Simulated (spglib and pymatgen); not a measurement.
```
K3NaFeCl6
1.0
    6.43049     3.71265     2.31173
   -6.43049     3.71265     2.31173
    0.00000    -7.42529     2.31173
K Na Fe Cl
3 1 1 6
Cartesian
  0.00000   3.71265   2.31173
 -3.21524  -1.85632   2.31173
  3.21524  -1.85632   2.31173
  6.43049   3.71265   2.31173
  0.00000   0.00000   3.46760
  0.00000   2.03323   4.95319
  0.00000  -2.03323   1.98201
 -1.76083  -1.01662   4.95319
  1.76083   1.01662   1.98201
  1.76083  -1.01662   4.95319
 -1.76083   1.01662   1.98201
```

### Question
Give the reciprocal lattice vectors (with 2π) and the volume of the Brillouin zone.

### Answer
rows in 1/Å:
```
 0.4885   0.2821   0.9060
-0.4885   0.2821   0.9060
 0.0000  -0.5641   0.9060
```

Zone volume 0.7491 Å⁻³.

### Question
Reduce the Γ-centred 8×8×8 Monkhorst–Pack mesh by symmetry and time reversal: how many points are left?

### Answer
65 of 512.

Coordinates from mp-752477 of the Materials Project (computed, not measured). Analysis: spglib and pymatgen, 0.01 Å.
